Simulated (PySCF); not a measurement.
Gas-phase reaction: 2 InCl₂ + 2 ICl ⇌ 2 InI + 3 Cl₂

Method: PySCF energies (xtb for GFN2) plus ideal-gas RRHO corrections (1 bar). † marks an energy on the PBE0/def2-TZVP geometry and frequencies; other levels use their own. MP2 freezes the core. Open shells (unrestricted): InCl₂ (multiplicity 2); the rest are closed-shell singlets. GFN2 has no spin-polarisation term. I, In: scalar-relativistic def2 core potential, no spin-orbit coupling. InCl₂: computed as isolated molecules; such fragments, hydroxides, amides, oligomers or adducts are transient or little studied in the gas. MP2 isn't extrapolated to the basis-set limit; its ΔH°(298 K) is 323.5 kJ in def2-SVP and 260.6 kJ in def2-TZVPP. The harmonic model lacks anharmonicity and excited electronic states, which grow with temperature; levels with a mode under 35 cm⁻¹ are left out. Soft modes under 120 cm⁻¹ make the harmonic entropy rough for InCl₂.

```csv
level,"ΔE electronic, kJ","ΔH°(298 K), kJ","ΔS°(298 K), J/K","ΔG°(800 K), kJ"
BLYP/def2-TZVP†,230,230,81,167
GFN2-xTB,138,138,65,87
HF/def2-TZVP†,358,357,81,294
M06-2X/def2-TZVP†,295,295,81,231
MP2/def2-SVP†,324,323,81,260
PBE/def2-SVP,273,273,79,210
PBE0/def2-QZVP†,274,274,81,211
PBE0/def2-SVP†,296,295,81,232
PBE0/def2-TZVP,271,271,81,208
ωB97M-V/def2-TZVP†,278,278,81,214
ωB97X-V/def2-TZVP†,290,290,81,226
```
ΔH° is lowest at GFN2-xTB and highest at HF/def2-TZVP†. No reference value is set beside these.
